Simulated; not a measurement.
## Ni/C/Ni: conductance against the thickness of the layer

How fast does the current through Ni/C/Ni fall with each added layer? Both electrodes are Ni fcc(111); the barrier is C diamond(111) (whole bilayers). In the first transport cell, after relaxation, the nearest pair of electrode and barrier is Ni–C at 1.96 Å, along the normal, at the lower face and Ni–C at 1.96 Å, along the normal, at the upper one. All share a net of side 2.524 Å, which strains the lower electrode by +1.4 % and the barrier by +0.0 %, against typed lattice constants near PBE's. The first steps treat the bulk electrodes alone.

Calculated with an electronic-structure code; PBE DFT, plane waves, PAW files, in the first sound run; inputs show where later runs differ.

## 1. The starting structure

The structure is trigonal, space group R-3m (No. 166). Conventional cell: a = 2.524 Å, b = 2.524 Å, c = 6.037 Å, α = 90.00°, β = 90.00°, γ = 120.00°. Nearest to Ni lie 12 Ni at 2.48 to 2.52 Å.

## 2. Layer spacing of the electrode

The electrode is held to the junction's net and relaxed along the normal; its spacing is used for the ideal lead layers.

input.yaml reads:

```yaml
crystal:
  lattice:
    - [2.524, 0.0, 0.0]
    - [-1.262, 2.1858481192, 0.0]
    - [0.0, 0.0, 6.0368335549]
  atoms:
    - { symbol: Ni, position: [0.0, 0.0, 0.0], spin: 0.7 }
    - { symbol: Ni, position: [0.3333333333, 0.6666666667, 0.3333333333], spin: 0.7 }
    - { symbol: Ni, position: [0.6666666667, 0.3333333333, 0.6666666667], spin: 0.7 }
magnetization:
  spin_polarized: true
kpoints:
  mp_grid: { grid: [18, 18, 5] }
scf:
  occupations: { method: fermi_dirac, width: 0.1 }
  max_iter: 150
hamiltonian:
  xc: pbe
relax:
  f_tol: 0.01
  max_steps: 40
  cell: { fix: [a, b, angles] }
```

On the command line:

```bash
> dft run input.yaml --threads 4 --pin off --max-ram 12288MiB --backend cpu --events-out ev --progress --plain --runs-dir out
```

Numbers of over 12 decimals in the logs are rounded to 6 here.

What it wrote:

```text
Engine: dft, aarch64-unknown-linux-gnu
Pseudopotentials: kind: paw
Pseudopotential: Ni, paw, valence charge 18, recommended cutoff 420 eV (normal), Ni.paw
Functional definition: PBE
  parameter kappa = 0.804
  parameter beta = 0.066725
  exchange = pbe_x(kappa = kappa, mu = beta*pi^2/3)
  correlation = pbe_c(beta = beta)
Crystal: 3 atoms, lattice volume = 33.306 Å³
Basis set: ecut = 420 eV, 639 PW (Γ), exchange–correlation on 36×36×90 points (8 copies of the dense FFT grid, shifted against one another)
Bands: 34, of which v1, the nominal top of the filled ones, is band 27 counted from 1 (26 counted from 0)
Symmetry: 36 space group operations
Space group: R-3m (ITA 166), of the structure as read, at distance tolerance 3.2e-5 Å
Magnetic group: BNS 166.97 (UNI 1327), of the structure as read, at distance tolerance 3.2e-5 Å
k-points: 165 of 1620
Non-local potential: Ni, projectors of the file, l = 0: 3, l = 1: 2, l = 2: 3, l = 3: 1
PAW form: soft (Blöchl's): semilocal exchange-correlation on the pseudo side does not see the compensation charge
PAW one-centre angular grid: Ni, 590 points (default); XC on 64 Gauss nodes
Initial density: superposition of atomic densities (chi_scale 0.1, normalization cell)
Starting moments: Σ|m| = 2.1 μB on 3 of 3 sites
Initial wavefunctions: pseudopotential atomic-orbital guess
Functional: x = pbe(κ = 0.804, μ = 0.219515), c = pbe(β = 0.066725)
iter 1 solved again at ethr=2.34e-3 eV; its pass at ethr=3.10e-3 eV (dr2=1.26e0 eV) is discarded
SCF iter   1: F=—  HF=-17516.817809 eV  |F-HF|=—  |Δ(HF+E_count)|=         —  Δρ=6.33e-2 (↑1.65e-2 ↓6.33e-2)  dr2=1.26e0  dr2_m=1.78e-1  M=2.189 μB ∫|m|=2.310 μB  β_m=0.30  ethr=2.34e-3  ⟨swp⟩=1.0  Hψ=49854  notcnv=0
Mixer restart at iter 1: flushing history
preconditioner: auto → Kerker (q_TF=auto, 2.957 Å⁻¹)  [metal: Δε(μ)=0.001 eV  Ē_g=8.753 eV  σ=0.100 eV  W_gap=0.00  n_scr=10 (ndim 8)  ℏωp=35.2 eV  f_vac=0.000  D(μ)=5.33/eV (n_scr^D=82)]
spin=Collinear: Kerker preconditioning applied to the charge; magnetization (m = ρ↑ − ρ↓) channel mixes plain (no charge-response kernel on spin).
SCF iter   2: F=—  HF=-17516.779727 eV  |F-HF|=—  |Δ(HF+E_count)|=   3.81e-2  Δρ=2.58e-2 (↑2.58e-2 ↓1.57e-2)  dr2=4.15e-2  dr2_m=9.43e-2  M=2.155 μB ∫|m|=2.312 μB  β_m=0.31  ethr=2.34e-3  ⟨swp⟩=2.0  Hψ=17348  notcnv=0
SCF iter   3: F=—  HF=-17517.705852 eV  |F-HF|=—  |Δ(HF+E_count)|=         —  Δρ=2.66e-2 (↑2.66e-2 ↓9.61e-3)  dr2=7.17e-2  dr2_m=7.32e-2  M=2.187 μB ∫|m|=2.380 μB  β_m=0.31  ethr=7.69e-5  ⟨swp⟩=2.0  Hψ=20543  notcnv=0  defer=164
Mixer restart at iter 3: flushing history
SCF iter   4: F=—  HF=-17518.318348 eV  |F-HF|=—  |Δ(HF+E_count)|=   6.12e-1  Δρ=1.85e-2 (↑1.85e-2 ↓6.85e-3)  dr2=7.91e-2  dr2_m=1.88e-2  M=2.113 μB ∫|m|=2.326 μB  β_m=0.66  ethr=7.69e-5  ⟨swp⟩=2.1  Hψ=18263  notcnv=0  defer=164
SCF iter   5: F=—  HF=-17519.154155 eV  |F-HF|=—  |Δ(HF+E_count)|=   8.36e-1  Δρ=1.09e-2 (↑4.05e-3 ↓1.09e-2)  dr2=4.89e-2  dr2_m=5.97e-3  M=1.946 μB ∫|m|=2.203 μB  β_m=0.83  ethr=7.69e-5  ⟨swp⟩=2.1  Hψ=22400  notcnv=0  defer=181
SCF iter   6: F=—  HF=-17519.222571 eV  |F-HF|=—  |Δ(HF+E_count)|=   6.84e-2  Δρ=5.80e-3 (↑2.05e-3 ↓5.80e-3)  dr2=1.35e-2  dr2_m=1.50e-3  M=1.902 μB ∫|m|=2.169 μB  β_m=0.84  ethr=7.69e-5  ⟨swp⟩=1.7  Hψ=15022  notcnv=0  defer=181
SCF iter   7: F=—  HF=-17519.231195 eV  |F-HF|=—  |Δ(HF+E_count)|=   8.62e-3  Δρ=3.00e-3 (↑2.66e-3 ↓3.00e-3)  dr2=4.73e-3  dr2_m=1.33e-5  M=1.893 μB ∫|m|=2.163 μB  β_m=0.65  ethr=2.50e-5  ⟨swp⟩=2.1  Hψ=18581  notcnv=0  defer=214
SCF iter   8: F=—  HF=-17519.229471 eV  |F-HF|=—  |Δ(HF+E_count)|=   1.72e-3  Δρ=7.66e-4 (↑7.66e-4 ↓5.22e-4)  dr2=1.79e-4  dr2_m=8.21e-6  M=1.890 μB ∫|m|=2.161 μB  β_m=0.83  ethr=8.76e-6  ⟨swp⟩=2.0  Hψ=15268  notcnv=0  defer=214
SCF iter   9: F=—  HF=-17519.229420 eV  |F-HF|=—  |Δ(HF+E_count)|=   5.04e-5  Δρ=3.29e-4 (↑2.88e-4 ↓3.29e-4)  dr2=5.65e-5  dr2_m=2.13e-7  M=1.888 μB ∫|m|=2.159 μB  β_m=0.80  ethr=3.31e-7  ⟨swp⟩=2.4  Hψ=18598  notcnv=0  defer=214
SCF iter  10: F=—  HF=-17519.229398 eV  |F-HF|=—  |Δ(HF+E_count)|=   2.25e-5  Δρ=7.34e-5 (↑5.04e-5 ↓7.34e-5)  dr2=2.63e-6  dr2_m=4.89e-8  M=1.887 μB ∫|m|=2.158 μB  β_m=0.90  ethr=1.05e-7  ⟨swp⟩=2.0  Hψ=15263  notcnv=0  defer=214
SCF iter  11: F=—  HF=-17519.229397 eV  |F-HF|=—  |Δ(HF+E_count)|=   7.81e-7  Δρ=5.86e-6 (↑4.42e-6 ↓5.86e-6)  dr2=1.96e-8  dr2_m=2.35e-10  M=1.887 μB ∫|m|=2.158 μB  β_m=0.92  ethr=4.88e-9  ⟨swp⟩=2.0  Hψ=15695  notcnv=0  defer=213
SCF iter  12: F=-17519.229397 eV  HF=-17519.229397 eV  |F-HF|=1.83e-9  |Δ(HF+E_count)|=  4.98e-10  Δρ=2.54e-6 (↑1.24e-6 ↓2.54e-6)  dr2=2.25e-9  dr2_m=1.70e-10  M=1.887 μB ∫|m|=2.158 μB  ethr=3.64e-11  ⟨swp⟩=2.1  Hψ=38223  notcnv=0
SCF 1 converged in 12 iterations: F = -17519.229397 eV  dr2 = 2.25e-9
  greatest PAW one-centre occupation: 1.001 electrons in one spin orbital (limit 2), on the Ni atom at site 2 (counted from 0), in its partial waves of l = 1
relax step   1: F+E_penalty+E_count = -17519.22939698 eV  Δ(F+E_penalty+E_count) = +0.000e0 eV  max|allowed force component| = 4.610e-27 eV/Å  Δτ_max = 0.0000 Å  P = -3.194 GPa  Ω = 33.306 Å³  fix = [a, b, alpha, beta, gamma]  reactions: a -5.151, b -5.151 GPa  (12 SCF iters, dr2 threshold 1.00e-7 eV, accepted)
Crystal: 3 atoms, lattice volume = 33.335 Å³
Initial density: handed on by an earlier stage of this run
Starting moments: Σ|m| = 2.1 μB on 3 of 3 sites; this step starts from the density that it was given
Initial wavefunctions: those handed on with the density
iter 1 solved again at ethr=3.58e-8 eV; its pass at ethr=3.10e-3 eV (dr2=1.93e-5 eV) is discarded
SCF iter   1: F=—  HF=-17519.229492 eV  |F-HF|=—  |Δ(HF+E_count)|=         —  Δρ=1.60e-4 (↑1.34e-4 ↓1.60e-4)  dr2=1.59e-5  dr2_m=2.12e-7  M=1.887 μB ∫|m|=2.159 μB  β_m=0.65  ethr=3.58e-8  ⟨swp⟩=2.0  Hψ=46449  notcnv=0
preconditioner: auto → none  [metal: Δε(μ)=0.001 eV  Ē_g=9.369 eV  σ=0.100 eV  W_gap=0.00  n_scr=2 (ndim 8)  ℏωp=35.2 eV  f_vac=0.000  D(μ)=5.03/eV (n_scr^D=82)]
SCF iter   2: F=—  HF=-17519.229498 eV  |F-HF|=—  |Δ(HF+E_count)|=   5.49e-6  Δρ=2.38e-4 (↑2.04e-4 ↓2.38e-4)  dr2=3.36e-5  dr2_m=1.34e-7  M=1.887 μB ∫|m|=2.159 μB  β_m=0.30  ethr=2.94e-8  ⟨swp⟩=2.0  Hψ=20247  notcnv=0
SCF iter   3: F=—  HF=-17519.229487 eV  |F-HF|=—  |Δ(HF+E_count)|=   1.07e-5  Δρ=4.00e-5 (↑1.43e-5 ↓4.00e-5)  dr2=1.59e-7  dr2_m=1.00e-7  M=1.887 μB ∫|m|=2.159 μB  β_m=0.55  ethr=2.94e-8  ⟨swp⟩=2.6  Hψ=20365  notcnv=0
SCF iter   4: F=—  HF=-17519.229489 eV  |F-HF|=—  |Δ(HF+E_count)|=   1.77e-6  Δρ=2.53e-5 (↑5.06e-6 ↓2.53e-5)  dr2=1.43e-7  dr2_m=5.12e-8  M=1.888 μB ∫|m|=2.159 μB  β_m=0.78  ethr=2.94e-10  ⟨swp⟩=2.0  Hψ=19954  notcnv=0
SCF iter   5: F=—  HF=-17519.229489 eV  |F-HF|=—  |Δ(HF+E_count)|=   5.89e-7  Δρ=2.47e-5 (↑5.73e-6 ↓2.47e-5)  dr2=1.58e-7  dr2_m=3.18e-8  M=1.888 μB ∫|m|=2.159 μB  β_m=0.88  ethr=2.64e-10  ⟨swp⟩=2.1  Hψ=14103  notcnv=0
SCF iter   6: F=-17519.229490 eV  HF=-17519.229490 eV  |F-HF|=3.55e-9  |Δ(HF+E_count)|=   3.07e-7  Δρ=7.52e-6 (↑2.32e-6 ↓7.52e-6)  dr2=5.59e-9  dr2_m=3.08e-9  M=1.888 μB ∫|m|=2.160 μB  ethr=2.64e-10  ⟨swp⟩=3.0  Hψ=40568  notcnv=0
SCF 2 converged in 6 iterations: F = -17519.229490 eV  dr2 = 5.59e-9
relax step   2: F+E_penalty+E_count = -17519.22948962 eV  Δ(F+E_penalty+E_count) = -9.264e-5 eV  max|allowed force component| = 7.992e-28 eV/Å  Δτ_max = 0.0000 Å  P = -3.362 GPa  Ω = 33.335 Å³  energy of the carried Pulay correction = -1.038e-5 eV  fix = [a, b, alpha, beta, gamma]  reactions: a -5.242, b -5.242 GPa  (6 SCF iters, dr2 threshold 3.00e-7 eV, accepted)
Crystal: 3 atoms, lattice volume = 33.372 Å³
iter 1 solved again at ethr=5.60e-8 eV; its pass at ethr=3.10e-3 eV (dr2=3.02e-5 eV) is discarded
SCF iter   1: F=—  HF=-17519.229527 eV  |F-HF|=—  |Δ(HF+E_count)|=         —  Δρ=1.98e-4 (↑1.68e-4 ↓1.98e-4)  dr2=2.45e-5  dr2_m=3.58e-7  M=1.888 μB ∫|m|=2.160 μB  β_m=0.65  ethr=5.60e-8  ⟨swp⟩=2.0  Hψ=46267  notcnv=0
preconditioner: auto → none  [metal: Δε(μ)=0.003 eV  Ē_g=9.361 eV  σ=0.100 eV  W_gap=0.01  n_scr=2 (ndim 8)  ℏωp=35.2 eV  f_vac=0.000  D(μ)=5.04/eV (n_scr^D=82)]
SCF iter   2: F=—  HF=-17519.229535 eV  |F-HF|=—  |Δ(HF+E_count)|=   8.34e-6  Δρ=2.95e-4 (↑2.51e-4 ↓2.95e-4)  dr2=5.13e-5  dr2_m=2.27e-7  M=1.888 μB ∫|m|=2.160 μB  β_m=0.30  ethr=4.53e-8  ⟨swp⟩=2.0  Hψ=20188  notcnv=0
SCF iter   3: F=—  HF=-17519.229519 eV  |F-HF|=—  |Δ(HF+E_count)|=   1.63e-5  Δρ=5.25e-5 (↑1.87e-5 ↓5.25e-5)  dr2=2.56e-7  dr2_m=1.78e-7  M=1.888 μB ∫|m|=2.160 μB  β_m=0.56  ethr=4.53e-8  ⟨swp⟩=2.6  Hψ=20271  notcnv=0
SCF iter   4: F=—  HF=-17519.229521 eV  |F-HF|=—  |Δ(HF+E_count)|=   2.78e-6  Δρ=3.21e-5 (↑6.42e-6 ↓3.21e-5)  dr2=2.30e-7  dr2_m=8.28e-8  M=1.889 μB ∫|m|=2.161 μB  β_m=0.78  ethr=4.75e-10  ⟨swp⟩=2.0  Hψ=20030  notcnv=0
SCF iter   5: F=—  HF=-17519.229522 eV  |F-HF|=—  |Δ(HF+E_count)|=   8.80e-7  Δρ=3.09e-5 (↑6.96e-6 ↓3.09e-5)  dr2=2.43e-7  dr2_m=5.05e-8  M=1.889 μB ∫|m|=2.161 μB  β_m=0.88  ethr=4.27e-10  ⟨swp⟩=2.0  Hψ=13865  notcnv=0
SCF iter   6: F=-17519.229523 eV  HF=-17519.229523 eV  |F-HF|=5.16e-9  |Δ(HF+E_count)|=   4.71e-7  Δρ=9.35e-6 (↑2.56e-6 ↓9.35e-6)  dr2=7.64e-9  dr2_m=4.90e-9  M=1.889 μB ∫|m|=2.161 μB  ethr=4.27e-10  ⟨swp⟩=3.0  Hψ=41254  notcnv=0
SCF 3 converged in 6 iterations: F = -17519.229523 eV  dr2 = 7.64e-9
relax step   3: F+E_penalty+E_count = -17519.22952274 eV  Δ(F+E_penalty+E_count) = -3.312e-5 eV  max|allowed force component| = 4.442e-26 eV/Å  Δτ_max = 0.0000 Å  P = -3.569 GPa  Ω = 33.372 Å³  energy of the carried Pulay correction = -2.330e-5 eV  fix = [a, b, alpha, beta, gamma]  reactions: a -5.355, b -5.355 GPa  (6 SCF iters, dr2 threshold 3.00e-7 eV, accepted)
Initial wavefunctions: pseudopotential atomic-orbital guess (no wavefunctions were taken with the density)
iter 1 solved again at ethr=1.28e-9 eV; its pass at ethr=3.10e-3 eV (dr2=6.89e-7 eV) is discarded
SCF iter   1: F=—  HF=-17519.229503 eV  |F-HF|=—  |Δ(HF+E_count)|=         —  Δρ=1.29e-4 (↑1.29e-4 ↓7.68e-5)  dr2=3.02e-7  dr2_m=2.12e-7  M=1.889 μB ∫|m|=2.161 μB  β_m=0.65  ethr=1.28e-9  ⟨swp⟩=4.4  Hψ=78641  notcnv=0
preconditioner: auto → none  [metal: Δε(μ)=0.003 eV  Ē_g=9.360 eV  σ=0.100 eV  W_gap=0.01  n_scr=2 (ndim 8)  ℏωp=35.2 eV  f_vac=0.000  D(μ)=5.04/eV (n_scr^D=82)]
SCF iter   2: F=—  HF=-17519.229537 eV  |F-HF|=—  |Δ(HF+E_count)|=   3.34e-5  Δρ=4.50e-5 (↑4.50e-5 ↓2.69e-5)  dr2=3.70e-8  dr2_m=2.61e-8  M=1.889 μB ∫|m|=2.161 μB  β_m=0.64  ethr=5.58e-10  ⟨swp⟩=1.0  Hψ=11220  notcnv=0
SCF iter   3: F=—  HF=-17519.229542 eV  |F-HF|=—  |Δ(HF+E_count)|=   4.73e-6  Δρ=5.54e-6 (↑5.54e-6 ↓4.70e-6)  dr2=1.69e-8  dr2_m=7.40e-11  M=1.889 μB ∫|m|=2.161 μB  β_m=0.46  ethr=6.85e-11  ⟨swp⟩=2.0  Hψ=16064  notcnv=0
SCF iter   4: F=—  HF=-17519.229542 eV  |F-HF|=—  |Δ(HF+E_count)|=   2.52e-9  Δρ=1.15e-6 (↑5.01e-7 ↓1.15e-6)  dr2=2.70e-10  dr2_m=1.12e-10  M=1.889 μB ∫|m|=2.161 μB  β_m=0.73  ethr=3.12e-11  ⟨swp⟩=2.0  Hψ=16311  notcnv=0
SCF iter   5: F=—  HF=-17519.229545 eV  |F-HF|=—  |Δ(HF+E_count)|=   3.43e-6  Δρ=7.53e-7 (↑2.51e-7 ↓7.53e-7)  dr2=1.78e-10  dr2_m=2.28e-11  M=1.889 μB ∫|m|=2.161 μB  β_m=0.87  ethr=1.00e-12  ⟨swp⟩=2.0  Hψ=17234  notcnv=0
SCF iter   6: F=—  HF=-17519.229545 eV  |F-HF|=—  |Δ(HF+E_count)|=  6.91e-11  Δρ=9.39e-8 (↑6.11e-8 ↓9.39e-8)  dr2=6.36e-13  dr2_m=1.60e-12  M=1.889 μB ∫|m|=2.161 μB  β_m=0.92  ethr=1.00e-12  ⟨swp⟩=2.0  Hψ=14762  notcnv=0
SCF iter   7: F=-17519.229545 eV  HF=-17519.229545 eV  |F-HF|=7.28e-12  |Δ(HF+E_count)|=  1.82e-11  Δρ=6.37e-8 (↑1.78e-8 ↓6.37e-8)  dr2=1.20e-12  dr2_m=2.05e-13  M=1.889 μB ∫|m|=2.161 μB  ethr=1.00e-12  ⟨swp⟩=4.0  Hψ=44392  notcnv=0
SCF 4 converged in 7 iterations: F = -17519.229545 eV  dr2 = 1.20e-12
relax step   4: F+E_penalty+E_count = -17519.22954500 eV  Δ(F+E_penalty+E_count) = -2.225e-5 eV  max|allowed force component| = 3.247e-29 eV/Å  Δτ_max = 0.0000 Å  P = -3.570 GPa  Ω = 33.372 Å³  fix = [a, b, alpha, beta, gamma]  reactions: a -5.356, b -5.356 GPa  stress off target by 7.96e-5 GPa on what of the cell is left free  SCF on the basis re-selected at this cell (its energy is not comparable with the rows above)  (7 SCF iters)
basis re-selected at this cell: Δ(F+E_penalty+E_count) = -2.225e-5 eV, ΔP = -0.001 GPa vs the last step (what re-selecting the basis moved, of the pressure what is left beyond the Pulay correction that the steps carried, after the strain that the cell walked since its last selection, with what the two solves' SCF thresholds leave and, on support functions, any second-order correction that the steps lacked; it is no m [...]
SCF converged after 7 iterations
Magnetization: 1.8891 μB (27.9446 up, 26.0554 down)
Absolute magnetization: 2.1635 μB (∫|ρ↑−ρ↓|, with the PAW one-centre terms)
Spin contamination: 0.0217 ħ² per cell (⟨S²⟩ above its minimum at these occupations)
Per-site moments (μB) at R_I (Å): [(0.669058, 1.026196), (0.669058, 1.026196), (0.669058, 1.026196)]
Free energy (F): -17519.229545 eV
Harris-Foulkes:  -17519.229545 eV  (|F-HF|=7.28e-12)
Internal energy: -17519.066550 eV  (E = F + TS)
E sigma→0 (E₀):  -17519.148047 eV
Entropy (-TS):   -0.162995 eV (-54.332 meV/atom)
Fermi energy:    17.675896 eV
--- Per-component energies (eV) ---
  E_band       = -877.084902
  E_kinetic    = 845.075672
  E_local      = -10422.247407  (includes V_loc(G=0)·N_el)
  E_nonlocal   = 1907.488895
  E_hartree    = 4348.086555
  E_xc         = -253.719478
  E_vxc        = -327.123369  (∫ρ·V_xc dr)
  E_paw        = -4889.619809  (= ΣΔE_a)
  E_vpaw       = -1576.453365  (= ΣTr[D̂ρ^β])
  E_aug_tail   = 0.001422  (compensation charges beyond the density's cutoff)
  E_ewald      = -9054.132399
  E_smearing   = -0.162995  (= −TS)
  E_closure    = 0.000000  (closes the sum)
  Σ components = -17519.229545   (vs F -17519.229545, Δ=0.00e0)
--- Forces (eV/Å), atoms counted from 1 ---
  atom   1  Ni    -0.00000000     0.00000000     0.00000000
  atom   2  Ni    -0.00000000    -0.00000000     0.00000000
  atom   3  Ni    -0.00000000    -0.00000000    -0.00000000
  max |Σ_I F_I| component: 6.97e-29 eV/Å
--- Stress (GPa, compression-positive) ---
       -5.355656      -0.000000      -0.000000
        0.000000      -5.355656       0.000000
       -0.000000       0.000000       0.000080
  P = ⅓ Tr σ = -3.5704 GPa (-35.704 kbar)
--- Relaxed structure (3 steps of the walk, 3 accepted, 1 SCFs on fresh bases) ---
  F+E_penalty+E_count = -17519.22954500 eV   max|allowed force component| = 3.247e-29 eV/Å   (the final SCF, on the basis selected at the relaxed cell)
  cell:  # Å, volume = 33.3719 Å³
    - [2.524000, 0, 0]
    - [-1.262000, 2.185848, 0]
    - [0, 0, 6.048824]
  atoms:
    - { symbol: Ni, position: [0, 0, 0] }
    - { symbol: Ni, position: [0.333333, 0.666667, 0.333333] }
    - { symbol: Ni, position: [0.666667, 0.333333, 0.666667] }
```

Run time: 17 s. Hardware: 4 threads of Arm Neoverse V2, shared host; peak memory 0.56 GiB; 65 s of CPU time.

Relaxation path:

```
step  energy less that of the first step (eV)  largest force component (eV/Å)  pressure (GPa)  volume (Å³)
   1                                   0.0000                          0.0000           -3.19        33.31
   2                                  -0.0001                          0.0000           -3.36        33.34
   3                                  -0.0001                          0.0000           -3.57        33.37
  4*                                  -0.0001                          0.0000           -3.57        33.37
```

Relaxation steps marked * repeat the geometry before them on a plane-wave basis chosen anew for their cell, so energy and pressure can jump there.

Forces are held to the 36 operations that the run works with; a distortion that breaks them can't arise in this run.

```
conventional cell, symmetrised  before  after  change
                         a (Å)   2.524  2.524  +0.0 %
                         b (Å)   2.524  2.524  +0.0 %
                         c (Å)   6.037  6.049  +0.2 %
              volume (Å³/atom)   11.10  11.12  +0.2 %
```

The relaxed structure:

```
Ni
1.0
     2.52400    0.00000    0.00000
    -1.26200    2.18585    0.00000
     0.00000    0.00000    6.04882
Ni
3
Direct
  0.00000 0.00000 0.00000
  0.33333 0.66667 0.33333
  0.66667 0.33333 0.66667
```

Numbers from this step:

```
free energy            : -17519.2295 eV
Fermi energy           : 17.68 eV
magnetization          : 1.889 μB
absolute magnetization : 2.164 μB
pressure               : -3.570 GPa
```

[end of part 1 of 9]

[Logs are printed without paths, hosts, clocks, repeated set-up lines and the standing remarks that a program may print on its own settings, such as how far it seeks lower states.]

[Hosts, paths, dates, database ids (printed as entryN), source tags and the programs' standing remarks are cut or masked in the printed files.]
